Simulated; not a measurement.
# CaSiS3 (built on the sites of a database entry of CaSnO3): a soft mode frozen in

Wanted: the energy along a soft mode of CaSiS3 (built on the sites of a database entry of CaSnO3) and the structure at the end.

Calculated with an electronic-structure code; DFT LDA, scalar-relativistic, plane waves, PAW.

The structure was built from a prototype and need not be the compound's stable phase.

### 1. Starting point

The structure is cubic, space group Pm-3m (No. 221). The conventional cell has a = 4.989 Å, b = 4.989 Å, c = 4.989 Å, α = 90.00°, β = 90.00°, γ = 90.00°. Ca has 6 S at 2.49 Å nearest. Nearest to Si lie 12 S at 3.53 Å. Nearest to S lie 2 Ca at 2.49 Å. Farther neighbours and most contacts between anions are not listed.

### 2. The dispersion

The cell comes from relaxations at this level that are not shown. Stability and thermal properties need the whole zone. Linear response on a 2×2×2 q mesh gives force constants as far as a supercell of that size would.

input.yaml reads:

```yaml
crystal:
  lattice:
    - [4.9888460449, 0.0, 0.0]
    - [0.0, 4.9888460449, 0.0]
    - [0.0, 0.0, 4.9888460449]
  atoms:
    - { symbol: Ca, position: [0.5, 0.5, 0.5] }
    - { symbol: Si, position: [0.0, 0.0, 0.0] }
    - { symbol: S, position: [0.0, 0.5, 0.5] }
    - { symbol: S, position: [0.5, 0.0, 0.5] }
    - { symbol: S, position: [0.5, 0.5, 0.0] }
kpoints:
  mp_grid: { grid: [6, 6, 6] }
hamiltonian:
  xc: lda
scf:
  occupations: { method: methfessel_paxton, width: 0.15 }
output:
  eigenvalues: true
phonons:
  method: dfpt
  qmesh: [2, 2, 2]
  temperatures: { t_max: 1000, t_step: 50 }
  qpath:
    path:
      - [[0.0, 0.0, 0.0], [0.0, 0.5, 0.0], [0.5, 0.5, 0.0], [0.0, 0.0, 0.0], [0.5, 0.5, 0.5], [0.0, 0.5, 0.0]]
      - [[0.5, 0.5, 0.5], [0.5, 0.5, 0.0]]
    npoints: 10
```

Launch:

```
dft run input.yaml --threads 4 --pin off --max-ram 7168MiB --backend cpu --events-out ev --progress --plain --runs-dir out
```

Numbers of over 12 decimals in the logs are rounded to 6 here.

Log:

```text
Engine: dft, aarch64-unknown-linux-gnu
Pseudopotentials: kind: paw
Pseudopotential: Ca, paw, valence charge 10, recommended cutoff 420 eV (normal), Ca.paw
Pseudopotential: Si, paw, valence charge 4, recommended cutoff 420 eV (normal), Si.paw
Pseudopotential: S, paw, valence charge 6, recommended cutoff 420 eV (normal), S.paw
Functional definition: SPW92
  exchange = slater_x
  correlation = pw_c
Crystal: 5 atoms, lattice volume = 124.165 Å³
Basis set: ecut = 420 eV, 2469 PW (Γ), exchange–correlation on 72×72×72 points (8 copies of the dense FFT grid, shifted against one another)
Bands: 21, of which v1, the nominal top of the filled ones, is band 16 counted from 1 (15 counted from 0)
Symmetry: 48 space group operations
k-points: 20 of 216
Non-local potential: Ca, projectors of the file, l = 0: 3, l = 1: 2, l = 2: 2
Non-local potential: Si, projectors of the file, l = 0: 2, l = 1: 2, l = 2: 2
Non-local potential: S, projectors of the file, l = 0: 2, l = 1: 2, l = 2: 2
PAW form: soft (Blöchl's): semilocal exchange-correlation on the pseudo side does not see the compensation charge
PAW frozen core: Ca, regenerated for the run's functional, and the local potential with it (the file was generated under x = pbe(κ = 0.804, μ = 0.219515), c = pbe(β = 0.066725))
PAW frozen core: Si, regenerated for the run's functional, and the local potential with it (the file was generated under x = pbe(κ = 0.804, μ = 0.219515), c = pbe(β = 0.066725))
PAW frozen core: S, regenerated for the run's functional, and the local potential with it (the file was generated under x = pbe(κ = 0.804, μ = 0.219515), c = pbe(β = 0.066725))
PAW one-centre angular grid: Ca, 110 points (default); XC on 64 Gauss nodes
PAW one-centre angular grid: Si, 110 points (default); XC on 64 Gauss nodes
PAW one-centre angular grid: S, 110 points (default); XC on 64 Gauss nodes
Initial density: superposition of atomic densities (neutral atoms: chi_scale 0, normalization atom), corrected by the library's trained network
Initial wavefunctions: pseudopotential atomic-orbital guess
Functional: x = slater, c = lda
SCF iter   1: F=—  HF=-4987.778749 eV  |F-HF|=—  |Δ(HF+E_count)|=         —  Δρ=5.21e-3  dr2=2.93e-2  ethr=1.77e-3  ⟨swp⟩=9.2  Hψ=2486  notcnv=0
preconditioner: auto → Kerker (q_TF=auto, 2.176 Å⁻¹)  [metal: Δε(μ)=0.064 eV  Ē_g=6.403 eV  σ=0.150 eV  W_gap=0.33  n_scr=18 (ndim 8)  ℏωp=16.3 eV  f_vac=0.000  D(μ)=5.23/eV (n_scr^D=32)]
SCF iter   2: F=—  HF=-4987.772921 eV  |F-HF|=—  |Δ(HF+E_count)|=   5.83e-3  S|Δr|=    0.00e0  Δρ=2.93e-3  dr2=1.09e-2  ethr=9.15e-5  ⟨swp⟩=1.4  Hψ=588  notcnv=0
SCF iter   3: F=—  HF=-4987.769800 eV  |F-HF|=—  |Δ(HF+E_count)|=   3.12e-3  S|Δr|=    0.00e0  Δρ=5.08e-4  dr2=2.99e-4  ethr=3.40e-5  ⟨swp⟩=2.3  Hψ=625  notcnv=0
SCF iter   4: F=—  HF=-4987.769757 eV  |F-HF|=—  |Δ(HF+E_count)|=   4.24e-5  S|Δr|=    0.00e0  Δρ=1.48e-4  dr2=3.50e-5  ethr=9.34e-7  ⟨swp⟩=2.7  Hψ=704  notcnv=0
SCF iter   5: F=—  HF=-4987.769748 eV  |F-HF|=—  |Δ(HF+E_count)|=   8.88e-6  S|Δr|=    0.00e0  Δρ=4.86e-5  dr2=4.25e-6  ethr=1.09e-7  ⟨swp⟩=2.0  Hψ=707  notcnv=0
SCF iter   6: F=—  HF=-4987.769747 eV  |F-HF|=—  |Δ(HF+E_count)|=   1.04e-6  S|Δr|=    0.00e0  Δρ=6.99e-6  dr2=1.16e-7  ethr=1.33e-8  ⟨swp⟩=2.4  Hψ=649  notcnv=0
SCF iter   7: F=—  HF=-4987.769748 eV  |F-HF|=—  |Δ(HF+E_count)|=   2.96e-7  S|Δr|=    0.00e0  Δρ=2.03e-6  dr2=8.80e-9  ethr=3.62e-10  ⟨swp⟩=2.1  Hψ=720  notcnv=0
SCF iter   8: F=—  HF=-4987.769748 eV  |F-HF|=—  |Δ(HF+E_count)|=   1.14e-9  S|Δr|=    0.00e0  Δρ=3.76e-7  dr2=3.22e-10  ethr=2.75e-11  ⟨swp⟩=2.2  Hψ=671  notcnv=0
SCF iter   9: F=—  HF=-4987.769748 eV  |F-HF|=—  |Δ(HF+E_count)|=  1.05e-10  S|Δr|=    0.00e0  Δρ=9.73e-8  dr2=1.78e-11  ethr=1.00e-12  ⟨swp⟩=2.0  Hψ=595  notcnv=0
SCF iter  10: F=-4987.769748 eV  HF=-4987.769748 eV  |F-HF|=1.82e-12  |Δ(HF+E_count)|=  3.64e-12  S|Δr|=    0.00e0  Δρ=1.66e-8  dr2=2.74e-13  ethr=1.00e-12  ⟨swp⟩=5.1  Hψ=1700  notcnv=0
SCF 1 converged in 10 iterations: F = -4987.769748 eV  dr2 = 2.74e-13
  greatest PAW one-centre occupation: 0.996 electrons in one spin orbital (limit 2), on the Ca atom at site 0 (counted from 0), in its partial waves of l = 0
Initial density: read from a saved state, or passed on in memory by an earlier SCF of this step, an earlier step, the calling program or the single point that the run made first
iter 1 solved again at ethr=1.13e-7 eV; its pass at ethr=3.10e-3 eV (dr2=3.61e-5 eV) is discarded
SCF iter   1: F=—  HF=-4987.769748 eV  |F-HF|=—  |Δ(HF+E_count)|=         —  Δρ=4.16e-7  dr2=2.05e-10  ethr=1.13e-7  ⟨swp⟩=3.0  Hψ=3686  notcnv=0
eigensolver tolerance schedule: the retry pair's looser diagonalisation over-reported the residual by 176274.15 of it (diagonalisation noise at an unbounded share of the residual, at the tolerance the schedule requests for it); recorded, not acted on — ethr = c·dr2/N_el stays at c = 1.0e-1
preconditioner: auto → Kerker (q_TF=auto, 2.176 Å⁻¹)  [metal: Δε(μ)=0.036 eV  Ē_g=6.403 eV  σ=0.150 eV  W_gap=0.20  n_scr=18 (ndim 8)  ℏωp=16.3 eV  f_vac=0.000  D(μ)=6.20/eV (n_scr^D=56)]
SCF iter   2: F=—  HF=-4987.769748 eV  |F-HF|=—  |Δ(HF+E_count)|=   1.15e-7  S|Δr|=    0.00e0  Δρ=2.07e-7  dr2=4.52e-11  ethr=1.00e-12  ⟨swp⟩=3.6  Hψ=1102  notcnv=0
SCF iter   3: F=—  HF=-4987.769748 eV  |F-HF|=—  |Δ(HF+E_count)|=  1.55e-11  S|Δr|=    0.00e0  Δρ=1.35e-7  dr2=1.92e-11  ethr=1.00e-12  ⟨swp⟩=4.9  Hψ=1279  notcnv=0
SCF iter   4: F=-4987.769748 eV  HF=-4987.769748 eV  |F-HF|=3.64e-12  |Δ(HF+E_count)|=  3.64e-12  S|Δr|=    0.00e0  Δρ=7.07e-8  dr2=5.69e-12  ethr=1.00e-12  ⟨swp⟩=2.5  Hψ=829  notcnv=0
SCF 2 converged in 4 iterations: F = -4987.769748 eV  dr2 = 5.69e-12
phonons: the bands overlap, so this run is a metal and interpolates without the dipole-dipole term. If the crystal is really an insulator or semiconductor, its LO-TO splitting is missing
NSCF: frozen V_eff on 20 k-points
WARN: eigensolver did not converge in 6 slots of this pass, the one above among them; of largest residual over every band (k=7): 1 band(s) unlocked (lowest unlocked band 20, counted from 0; max residual 1.42e-4 eV among the unlocked bands, 1.42e-4 eV over every band); of lowest unlocked band (k=4): band 20
NSCF: frozen V_eff on 64 k-points
DFPT response loops at q = (0, 0, 0) (fractional): preconditioner auto → Kerker (q_TF=auto, 2.176 Å⁻¹) (partly filled bands, converged f_vac=0.000); β = 1.00, the filter's whole step (`scf.mixing.beta` (0.50) is not read by the response loops under this deck's `scf.mixing.preconditioner`; to damp them name `kerker` or `kerker_dos`, under which they read `scf.mixing.beta`, and type it under 1.00, their step now; both keys bind the ground state too); Broyden in place of MSR1
NSCF: frozen V_eff on 128 k-points
DFPT response loops at q = (0, 0, -0.5) (fractional): mixed as the last ones told, above
NSCF: frozen V_eff on 128 k-points
DFPT response loops at q = (0, -0.5, -0.5) (fractional): mixed as the last ones told, above
NSCF: frozen V_eff on 128 k-points
DFPT response loops at q = (-0.5, -0.5, -0.5) (fractional): mixed as the last ones told, above
SCF converged after 10 iterations
Stability not checked: this state was not tested for a lower state beside it, because cold or Methfessel-Paxton smearing, or corrected tetrahedra, fill the levels in a way that the test cannot read (fill_not_monotonic; see scf.lower_state_search)
Free energy (F): -4987.769748 eV
Harris-Foulkes:  -4987.769748 eV  (|F-HF|=1.82e-12)
Internal energy: -4987.765004 eV  (E = F + TS)
E sigma→0 (E₀):  -4987.768562 eV
Entropy (-TS):   -0.004744 eV (-0.949 meV/atom)
Fermi energy:    3.777398 eV
--- Per-component energies (eV) ---
  E_band       = -168.904024
  E_kinetic    = 631.611176
  E_local      = -1494.763054  (includes V_loc(G=0)·N_el)
  E_nonlocal   = 183.734267
  E_hartree    = 533.919764
  E_xc         = -473.715878
  E_vxc        = -473.517534  (∫ρ·V_xc dr)
  E_paw        = -3007.080672  (= ΣΔE_a)
  E_vpaw       = -83.808417  (= ΣTr[D̂ρ^β])
  E_aug_tail   = 0.000008  (compensation charges beyond the density's cutoff)
  E_ewald      = -1362.297704
  E_core_change = 0.827089  (= ΣΔE_core)
  E_smearing   = -0.004744  (= −TS)
  E_closure    = -0.000000  (closes the sum)
  Σ components = -4987.769748   (vs F -4987.769748, Δ=0.00e0)
--- Band table (eV; the first three rows and the last of 20) ---
  k-point 0: bands = [... 12 lower, 3.2318, 3.2318, 3.9817, 3.9817, 3.9817, 6.0537, 6.0537, 6.0537, ... 1 higher]
  k-point 1: bands = [... 12 lower, 3.0549, 3.1003, 3.5695, 3.9141, 3.9141, 5.5968, 5.8745, 5.8745, ... 1 higher]
  k-point 2: bands = [... 12 lower, 2.5597, 2.8640, 3.0016, 3.9330, 3.9330, 4.7429, 5.5287, 5.5287, ... 1 higher]
  k-point 19: bands = [... 12 lower, 2.3746, 2.3746, 4.3307, 4.3307, 4.3307, 6.0013, 6.0013, 6.0013, ... 1 higher]
--- Phonons (Γ-DFPT): 4 representative perturbations + reference (Σ response iterations 12) ---
  ASR residual: 1.176e-5 → 0.000e0 eV/Å²; symmetrization residual: 7.974e-7 eV/Å²
  ASR residual per site (eV/Å²): 1.18e-5 2.80e-6 6.90e-6 6.90e-6 6.90e-6
  Γ frequencies (cm⁻¹): -238.82 -238.82 -238.82 -146.87 -146.87 -146.87 -93.92 -93.92 -93.92 0.00 0.00 0.00 475.75 475.75 475.75
--- Phonons (arbitrary-q DFPT): 4 irreducible q on the 2×2×2 mesh ---
  q = [0.0000, 0.0000, 0.0000] (star 1, of the zone-centre solve; hermiticity 1.04e-7, symmetrization 3.39e-14): -238.82 -238.82 -238.82 -146.87 -146.87 -146.87 -93.92 -93.92 -93.92 -0.00 -0.00 0.00 475.75 475.75 475.75
  q = [0.0000, 0.0000, -0.5000] (star 3, 9 solved perturbations in 504 linear systems a pass and spin channel, the states on 64 of 216 k-point pairs; hermiticity 2.39e-7, symmetrization 4.29e-14): -221.26 -221.26 -186.53 -159.16 -144.90 -139.59 -139.59 -110.63 -110.63 -87.80 -87.80 305.25 350.76 474.18 474.18
  q = [0.0000, -0.5000, -0.5000] (star 3, 9 solved perturbations in 504 linear systems a pass and spin channel, the states on 64 of 216 k-point pairs; hermiticity 1.30e-7, symmetrization 1.72e-14): -223.41 -223.41 -173.18 -164.47 -154.92 -154.92 -119.47 -119.47 -110.17 -105.74 297.54 297.54 360.47 360.93 473.06
  q = [-0.5000, -0.5000, -0.5000] (star 1, 4 solved perturbations in 184 linear systems a pass and spin channel, the states on 64 of 216 k-point pairs; hermiticity 7.67e-9, symmetrization 2.06e-13): -239.04 -239.04 -239.04 -170.72 -170.72 -170.72 -50.85 -50.85 -50.85 293.15 293.15 293.15 363.40 373.50 373.50
  sum rule: each row above includes the acoustic sum rule's correction from the zone centre's row sums; it moved no ω² by more than (0.28 cm⁻¹)²
  mesh force constants: q→R imaginary residual 3.98e-18; ASR residual 1.176e-5 → 0.000e0 eV/Å²; symmetrization residual 2.309e-14 eV/Å²
  interpolated dispersion: 62 rows × 15 modes
  density of states and harmonic sums: on the 14×14×14 q-mesh, interpolated from the force constants of a 2×2×2 supercell (no non-analytic term)
  largest difference from the sums on the solved wave vectors: F 1.91e-1 eV, S 2.69e-4 and C_V 8.21e-5 eV/K
  zero-point energy: 0.107460 eV/cell   skipped modes (ω ≤ 0): 1161, of them read as no rigid motion or as one in doubt: 1158 (9.596e0 modes/cell left out, lowest -239.04 cm⁻¹)   left out of the sums: 6.40e-1 of the cell's modes: C_V's classical limit lies that fraction below 3 k_B per atom; for a crystal, a wire or a layer, F and S can be off by more, and a phonons.interpolated_qmesh denser along its periods is the remedy for the sampling
```

It took 91 s on 4 threads of Arm Neoverse V2, shared host; peak memory 0.76 GiB.

This step gave:

```yaml
volume_per_atom: 24.83 Å³
gap_on_the_k_mesh: 0 eV
sum_rule_residual_before_enforcement: 1.18e-5 eV/Å²
lowest_frequency_on_the_path: -239.0 cm⁻¹
point_group: m-3m
highest_frequency_on_the_path_or_at_a_solved_wavevector: 475.8 cm⁻¹
highest_optical_mode_at_the_zone_centre_no_lo_to_term: 475.8 cm⁻¹
lowest_optical_zone_centre_mode: -238.8 cm⁻¹
lowest_mode_on_the_q_mesh_acoustic_modes_at_gamma_apart: -239.0 cm⁻¹
```

Frequencies (cm⁻¹) solved at each irreducible wavevector; negative means imaginary. Frequencies by wavevector, by row:

```
q in reciprocal lattice units  star  mode 1  mode 2  mode 3  mode 4  mode 13  mode 14  mode 15
                        0 0 0     1  -238.8  -238.8  -238.8  -146.9    475.8    475.8    475.8
                     0 0 -0.5     3  -221.3  -221.3  -186.5  -159.2    350.8    474.2    474.2
                  0 -0.5 -0.5     3  -223.4  -223.4  -173.2  -164.5    360.5    360.9    473.1
               -0.5 -0.5 -0.5     1    -239    -239    -239  -170.7    363.4    373.5    373.5
```

Interpolated from a 2×2×2 q mesh. Phonon branches along the path, in cm⁻¹:

```
    point  branch 1  branch 2  branch 3  branch 4  branch 12  branch 13  branch 14  branch 15
        Γ      -239      -239      -239      -147          0        476        476        476
  halfway      -230      -230      -213      -168        167        438        475        475
        X      -221      -221      -186      -159        305        351        474        474
  halfway      -220      -205      -199      -180        301        356        439        474
        M      -223      -223      -173      -164        298        360        361        473
  halfway      -224      -218      -202      -170        162        438        438        474
        Γ      -239      -239      -239      -147          0        476        476        476
  halfway      -224      -224      -184      -170        160        438        439        439
        R      -239      -239      -239      -171        293        363        374        374
  halfway      -225      -215      -207      -177        298        361        439        440
        X      -221      -221      -186      -159        305        351        474        474
jump to R      -239      -239      -239      -171        293        363        374        374
  halfway      -230      -230      -214      -169        295        364        367        440
        M      -223      -223      -173      -164        298        360        361        473
```

Symmetry leaves 4 wavevectors to solve. The lowest mode among them, the acoustic zeros apart, lies at q = (-0.5, -0.5, -0.5) and is imaginary, 239.0i cm⁻¹, so the energy falls along it.

### 3. The mode frozen in, largest atomic shift 0 Å

The mode followed lies at q = (-0.5, -0.5, -0.5) with frequency 239.0i cm⁻¹ and is 3-fold degenerate, the softest among the wavevectors solved. At small amplitude the distorted cell has space group no. 139 by a symmetry search on the positions. The undistorted cell that holds it gives the zero of energy on the same k mesh.

System of this step: CaSiS3 (built on the sites of a database entry of CaSnO3). The structure is cubic, space group Pm-3m (No. 221). The conventional cell has a = 4.989 Å, b = 4.989 Å, c = 4.989 Å, α = 90.00°, β = 90.00°, γ = 90.00°. Nearest to Ca lie 6 S at 2.49 Å. Nearest to Si lie 12 S at 3.53 Å. S has 2 Ca at 2.49 Å nearest. Farther neighbours and most contacts between anions are not listed.

input.yaml reads:

```yaml
crystal:
  lattice:
    - [4.9888460449, 4.9888460449, 0.0]
    - [4.9888460449, 0.0, 4.9888460449]
    - [4.9888460449, 0.0, -4.9888460449]
  atoms:
    - { symbol: Ca, position: [0.5, 0.25, 0.75] }
    - { symbol: Ca, position: [0.5, 0.75, 0.25] }
    - { symbol: Si, position: [0.0, 0.0, 0.0] }
    - { symbol: Si, position: [0.0, 0.5, 0.5] }
    - { symbol: S, position: [0.5, 0.0, 0.5] }
    - { symbol: S, position: [0.5, 0.5, 0.0] }
    - { symbol: S, position: [0.0, 0.5, 0.0] }
    - { symbol: S, position: [0.0, 0.0, 0.5] }
    - { symbol: S, position: [0.5, 0.0, 0.0] }
    - { symbol: S, position: [0.5, 0.5, 0.5] }
kpoints:
  mp_grid: { grid: [6, 6, 6] }
hamiltonian:
  xc: lda
scf:
  occupations: { method: methfessel_paxton, width: 0.15 }
output:
  forces: true
  stress: true
  eigenvalues: true
```

Log:

```text
[...]
Crystal: 10 atoms, lattice volume = 248.331 Å³
Basis set: ecut = 420 eV, 4909 PW (Γ)
Bands: 42, of which v1, the nominal top of the filled ones, is band 32 counted from 1 (31 counted from 0)
Symmetry: 96 space group operations
[...]
k-points: 16 of 216
[...]
k-point 0: bands = [... 28 lower, 3.9667, 3.9667, 3.9667, 4.3380, 4.3380, 4.3380, 6.0043, 6.0043, ... 6 higher]
  k-point 1: bands = [... 28 lower, 3.7279, 3.8513, 3.8513, 4.1736, 4.1736, 4.2474, 5.5884, 5.6263, ... 6 higher]
  k-point 2: bands = [... 28 lower, 3.4736, 3.6681, 3.6681, 3.8178, 3.8178, 4.0160, 4.6681, 4.8645, ... 6 higher]
  k-point 15: bands = [... 28 lower, 2.7276, 3.3050, 3.3243, 3.3838, 3.7484, 4.0087, 4.5799, 4.7801, ... 6 higher]
[key lines of the parts left out:]
SCF converged after 7 iterations
Free energy (F): -9975.490115 eV
Fermi energy:    3.735883 eV
P = ⅓ Tr σ = -0.0885 GPa (-0.885 kbar)
```

Wall time 3 s (4 threads); peak memory 0.61 GiB.

This step gave:

* pressure: -0.08849 GPa
* energy from the undistorted cell: 0 meV/atom

The run ends at a pressure of -0.09 GPa.

### 4. The mode frozen in, largest atomic shift 0.6 Å

The atoms are moved along the unstable eigenvector, the largest shift by 0.6 Å, with the cell fixed.

input.yaml reads:

```yaml
crystal:
  lattice:
    - [4.9888460449, 4.9888460449, 0.0]
    - [4.9888460449, 0.0, 4.9888460449]
    - [4.9888460449, 0.0, -4.9888460449]
  atoms:
    - { symbol: Ca, position: [0.5, 0.25, 0.75] }
    - { symbol: Ca, position: [0.5, 0.75, 0.25] }
    - { symbol: Si, position: [-0.1202682934, 0.0601341467, 0.0601341467] }
    - { symbol: Si, position: [0.1202682934, 0.4398658533, 0.4398658533] }
    - { symbol: S, position: [0.5, 0.0264104646, 0.4735895354] }
    - { symbol: S, position: [0.5, 0.4735895354, 0.0264104646] }
    - { symbol: S, position: [0.0, 0.5, 0.0] }
    - { symbol: S, position: [0.0, 0.0, 0.5] }
    - { symbol: S, position: [0.5, 0.0264104646, 0.0264104646] }
    - { symbol: S, position: [0.5, 0.4735895354, 0.4735895354] }
kpoints:
  mp_grid: { grid: [6, 6, 6] }
hamiltonian:
  xc: lda
scf:
  occupations: { method: methfessel_paxton, width: 0.15 }
output:
  forces: true
  stress: true
  eigenvalues: true
```

Log:

```text
[...]
Crystal: 10 atoms, lattice volume = 248.331 Å³
Basis set: ecut = 420 eV, 4909 PW (Γ)
Bands: 42, of which v1, the nominal top of the filled ones, is band 32 counted from 1 (31 counted from 0)
Symmetry: 16 space group operations
[...]
k-points: 30 of 216
[...]
k-point 0: bands = [... 28 lower, 3.8804, 3.8804, 3.9586, 4.0271, 4.0938, 4.0938, 6.3450, 6.5390, ... 6 higher]
  k-point 1: bands = [... 28 lower, 3.6378, 3.7239, 3.8055, 3.9282, 3.9456, 4.0573, 6.1809, 6.2786, ... 6 higher]
  k-point 2: bands = [... 28 lower, 3.2178, 3.4768, 3.5307, 3.5709, 3.6604, 3.9136, 5.5671, 5.7209, ... 6 higher]
  k-point 29: bands = [... 28 lower, 2.5763, 2.9934, 3.1214, 3.6930, 3.6930, 3.9953, 4.8807, 5.1027, ... 6 higher]
[key lines of the parts left out:]
SCF converged after 8 iterations
Free energy (F): -9977.935076 eV
Fermi energy:    3.644402 eV
P = ⅓ Tr σ = 0.8232 GPa (8.232 kbar)
```

It took 4.6 s on 4 threads; peak memory 0.69 GiB.

This step gave:

```yaml
pressure: 0.8232 GPa
energy_from_the_undistorted_cell: -244.5 meV/atom
```

The energy, extrapolated to zero smearing, is -244.55 meV/atom against the undistorted cell.

The run ends at a pressure of 0.82 GPa, with forces up to 2.1 eV/Å.

(Continued in part 2 of 2.)

[Logs are printed without paths, hosts, clocks, repeated set-up lines and the standing remarks that a program may print on its own settings, such as how far it seeks lower states.]

[Hosts, paths, dates, database ids (printed as entryN), source tags and the programs' standing remarks are cut or masked in the printed files.]
